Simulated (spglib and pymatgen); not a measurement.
Space group P-6m2 (No. 187); a = 3.6102 Å, b = 3.6102 Å, c = 5.8919 Å, α = 90.00°, β = 90.00°, γ = 120.00°

```json
[
 {"atom": "Gd", "site": "1b", "symmetry": "-6m2", "x": "0.0000", "y": "0.0000", "z": "0.5000"},
 {"atom": "Dy", "site": "1c", "symmetry": "-6m2", "x": "0.3333", "y": "0.6667", "z": "0.0000"}
]
```

All Gd atoms are moved by 0.15 Å along [110], the rest is kept.

**Question.** Which space group has the crystal after this change?

**Answer.** Monoclinic, point group m (order 2, from 12), Pearson symbol mP2. Sites in one of the equivalent settings:

Space group Pm (No. 6); a = 3.610 Å, b = 5.892 Å, c = 3.610 Å, α = 90.00°, β = 120.00°, γ = 90.00°

```tsv
atom	site	symmetry	x	y	z
Gd	1b	m	0.0415	0.5000	0.0415
Dy	1a	m	0.3333	0.0000	0.6667
```

Coordinates from mp-1224750 of the Materials Project (computed, not measured). Analysis: spglib and pymatgen, 0.01 Å.
